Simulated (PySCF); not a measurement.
MgFI, SMILES [F][Mg][I]. The structure is a stationary point at PBE0-D3(BJ)/def2-TZVP. The def2 effective core potentials stand for the cores of I; spin–orbit coupling is left out.

Q: Give the equilibrium geometry at PBE0-D3(BJ)/def2-TZVP (PySCF confirms it by a frequency run) as bond lengths and angles, and its point group. (Estimate from the structure and the level; the computed values follow.)

A: point group C∞v.
Atoms: Mg1 F2 I3. Bonds (Å): Mg1–F2 1.746, Mg1–I3 2.524. Bond angles (°): F2–Mg1–I3 180.0.
